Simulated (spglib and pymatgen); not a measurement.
Total pair distribution g(r) of the ideal crystal, all pairs weighted alike, broadened by a Gaussian of σ = 0.08 Å:

```
r (Å)  g(r)
-----  ----
1.6    0.00
1.7    0.08
1.8    1.23
1.9    3.85
2.0    2.55
2.1    0.38
2.2    0.31
2.3    0.89
2.4    0.56
2.5    0.16
2.6    0.73
2.7    1.68
2.8    1.24
2.9    0.28
3.0    0.02
3.1    0.21
3.2    1.65
3.3    2.70
3.4    1.02
3.5    0.78
3.6    1.19
3.7    1.12
3.8    2.00
3.9    1.75
4.0    1.95
4.1    1.15
4.2    0.16
4.3    0.00
4.4    0.01
4.5    0.16
4.6    0.70
4.7    0.72
4.8    0.64
4.9    1.13
5.0    2.27
5.1    1.69
5.2    0.36
5.3    0.43
5.4    0.44
5.5    0.24
5.6    1.41
5.7    2.98
5.8    1.91
5.9    0.92
6.0    0.36
```

Question: Pick the candidate that matches the pair distribution.
(A) Ca3Cu2(ClO2)2, I4/mmm (No. 139), a = b = 3.8775 Å, c = 21.6760 Å, α = β = γ = 90.00°
(B) YCu6ClO8, Fm-3m (No. 225), a = b = c = 9.2926 Å, α = β = γ = 90.00°
(C) Ba2Y(CuO2)3, P4/mmm (No. 123), a = b = 3.8906 Å, c = 12.1230 Å, α = β = γ = 90.00°

Answer: B, YCu6ClO8, Fm-3m (No. 225), a = b = c = 9.2926 Å, α = β = γ = 90.00°

Other candidates: Ba2Y(CuO2)3, DFT-relaxed, Materials Project mp-22215; Ca3Cu2(ClO2)2, DFT-relaxed, Materials Project mp-23095.

The structure is the DFT-relaxed one (GGA, GGA+U or r2SCAN) of Materials Project entry mp-1189828. (spglib and pymatgen; tolerance 0.01 Å.)
